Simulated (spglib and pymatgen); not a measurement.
Lu(FeGe)₆ in P6/mmm

Space group P6/mmm (No. 191); a = b = 5.0859 Å, c = 8.1740 Å, α = β = 90.00°, γ = 120.00°

```
atom  site  symmetry       x       y       z
----  ----  --------  ------  ------  ------
Lu      1a     6/mmm  0.0000  0.0000  0.0000
Fe      6i       2mm  0.5000  0.5000  0.2494
Ge      2e       6mm  0.0000  0.0000  0.3457
Ge      2d      -6m2  0.3333  0.6667  0.5000
Ge      2c      -6m2  0.3333  0.6667  0.0000
```

### Question
What layers does a cut along (100) meet, and what is the surface unit cell?

### Answer
Surface mesh 5.086 Å × 8.174 Å, angle 90.0°, area 41.57 Å². The stacking repeats (up to a lateral shift) every 4.405 Å. Layers (atoms within 0.1 Å grouped), per mesh:

```tsv
layer	height (Å)	atoms	gap to next (Å)
1	0.00	Fe2 Ge2 Lu	1.47
2	1.47	Ge2	0.73
3	2.20	Fe4	0.73
4	2.94	Ge2	1.47
```

Coordinates from mp-18450 of the Materials Project (computed, not measured). By spglib and pymatgen, symprec 0.01 Å.
